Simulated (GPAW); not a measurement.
# Worked example: self-consistent single point of Ge (Fd-3m, 2 atoms in the cell) in GPAW

Method of the run: PBE, GPAW PAW datasets PBE (gpaw-data 1.0.1) (plane waves; GPAW).

This input was run:

```python
from ase import Atoms
from ase.units import GPa
from gpaw import GPAW

atoms = Atoms(['Ge', 'Ge'],
              cell=[[0.000000, 2.851066, 2.851066],
                    [2.851066, 0.000000, 2.851066],
                    [2.851066, 2.851066, 0.000000]],
              positions=[[0.000000, 0.000000, 0.000000],
                         [1.425533, 1.425533, 1.425533]],
              pbc=True)

calc = GPAW(mode={'name': 'pw', 'ecut': 550},
            xc='PBE',
            kpts=(5, 5, 5),
            occupations={'name': 'fermi-dirac', 'width': 0.01},
            nbands=-4,
            convergence={'bands': -2},
            symmetry={'symmorphic': False, 'tolerance': 0.0005},
            maxiter=150,
            txt='-')

atoms.calc = calc

energy = atoms.get_potential_energy()
print('Energy (eV):', round(energy, 6))
forces = atoms.get_forces()
print('Forces (eV/Ang):')
print(forces.round(5))
stress = atoms.get_stress()
print('Stress (GPa, Voigt):', (stress / GPa).round(4))
```

The program printed (abridged):

```
Input parameters:
  convergence: {bands: -2}
  kpts: [5 5 5]
  maxiter: 150
  mode: {ecut: 550,
         name: pw}
  nbands: -4
  occupations: {name: fermi-dirac,
                width: 0.01}
  symmetry: {symmorphic: False,
             tolerance: 0.0005}
  xc: PBE

species:
  Ge:
    name: Germanium
    Z: 32.0
    valence: 4
    core: 28
    charge: 0.0
    file: Ge.PBE.gz

    # Using partial waves for Ge as LCAO basis

Reference energy: -114195.275705  # eV

Spin-paired calculation

Convergence criteria:
 Maximum [total energy] change in last 3 cyles: 0.0005 eV / valence electron
 Maximum integral of absolute [dens]ity change: 0.0001 electrons / valence electron
 Maximum integral of absolute [eigenst]ate change: 4e-08 eV^2 / valence electron
 Maximum number of scf [iter]ations: 150

Symmetries present (total): 48
Symmetries with fractional translations: 24
125 k-points: 5 x 5 x 5 Monkhorst-Pack grid
10 k-points in the irreducible part of the Brillouin zone
       k-points in crystal coordinates                weights
   0:     0.00000000    0.00000000    0.00000000          1/125
   1:     0.20000000    0.20000000    0.00000000          6/125
   2:     0.20000000    0.20000000    0.20000000          8/125
   [... 7 lines left out ...]

Wave functions: Plane wave expansion
  Cutoff energy: 550.000 eV
  Number of coefficients (min, max): 1348, 1369
  Pulay-stress correction: 0.000000 eV/Ang^3 (de/decut=0.000000)

Occupation numbers: Fermi-Dirac:
  width: 0.0100  # eV

Eigensolver

Densities:
  Coarse grid: 24*24*24 grid
  Fine grid: 48*48*48 grid
  Total Charge: 0.000000

Density mixing:
  Method: separate
  Backend: pulay
  Linear mixing parameter: 0.05
  old densities: 5
  Damping of long wavelength oscillations: 50

Hamiltonian:
  XC and Coulomb potentials evaluated on a 48*48*48 grid
  External potential:
    NoExternalPotential

XC parameters: PBE with 2 nearest neighbor stencil

Number of atoms: 2
Number of atomic orbitals: 8
Number of bands in calculation: 8
Number of valence electrons: 8
Bands to converge: 6

Density initialized from atomic densities
  8 bands from LCAO basis set

Atomic positions and initial magnetic moments

Positions:
   0 Ge     0.000000    0.000000    0.000000    ( 0.0000,  0.0000,  0.0000)
   1 Ge     1.425533    1.425533    1.425533    ( 0.0000,  0.0000,  0.0000)

Unit cell:
           periodic     x           y           z      points  spacing
  1. axis:    yes    0.000000    2.851066    2.851066    24     0.1372
  2. axis:    yes    2.851066    0.000000    2.851066    24     0.1372
  3. axis:    yes    2.851066    2.851066    0.000000    24     0.1372

  Lengths:   4.032016   4.032016   4.032016
  Angles:   60.000000  60.000000  60.000000

Effective grid spacing dv^(1/3) = 0.1497

     iter     time        total  log10-change:
                         energy   eigst   dens
iter:   1 --:--:--    -8.956037   +0.19
iter:   2 --:--:--    -8.955169   -1.42  -0.88
iter:   3 --:--:--    -8.960255   -1.62  -0.90
iter:   4 --:--:--    -8.932646   -2.73  -1.09
iter:   5 --:--:--    -8.932125   -3.75  -1.57
iter:   6 --:--:--    -8.924360   -2.96  -1.60
iter:   7 --:--:--    -8.924356   -4.38  -2.63
iter:   8 --:--:--    -8.924287c  -5.46  -2.63
iter:   9 --:--:--    -8.924291c  -6.44  -2.92
iter:  10 --:--:--    -8.924285c  -5.75  -3.04
iter:  11 --:--:--    -8.924285c  -6.99  -3.98
iter:  12 --:--:--    -8.924285c  -7.71c -3.78
iter:  13 --:--:--    -8.924285c  -7.37  -3.72
iter:  14 --:--:--    -8.924285c  -7.79c -4.25c

Converged after 14 iterations.

Dipole moment: (-3.169635, -3.169635, -3.169635) |e|*Ang

Energy contributions relative to reference atoms: (reference = -114195.275705)

Kinetic:        +23.677323
Potential:      -21.172777
External:        +0.000000
XC:             -11.435410
Entropy (-ST):   -0.000306
Local:           +0.006732
SIC:             +0.000000
--------------------------
Free energy:     -8.924438
Extrapolated:    -8.924285

Showing only first 2 kpts
 Kpt  Band  Eigenvalues  Occupancy
  0     2      5.75014    1.33334
  0     3      5.75014    1.33334
  0     4      5.75014    1.33334
  0     5      8.29059    0.00000

  1     2      4.18480    2.00000
  1     3      4.18480    2.00000
  1     4      7.09448    0.00000
  1     5      8.57699    0.00000

Fermi level: 5.75707

No gap
No difference between direct/indirect transitions
Energy (eV): -8.924285

Forces in eV/Ang:
  0 Ge    0.00000    0.00000    0.00000
  1 Ge    0.00000   -0.00000    0.00000

Stress tensor:
    -0.015635    -0.000000    -0.000000
    -0.000000    -0.015635     0.000000
    -0.000000     0.000000    -0.015635
Stress (GPa, Voigt): [-2.505 -2.505 -2.505  0.    -0.    -0.   ]
```

The run converged in 14 iterations. GPAW prints stress with tension positive.

The starting cell has typed, rounded lattice constants, without a prior relaxation at this level. Its lattice was rescaled by a random factor within 2.5 % of one.
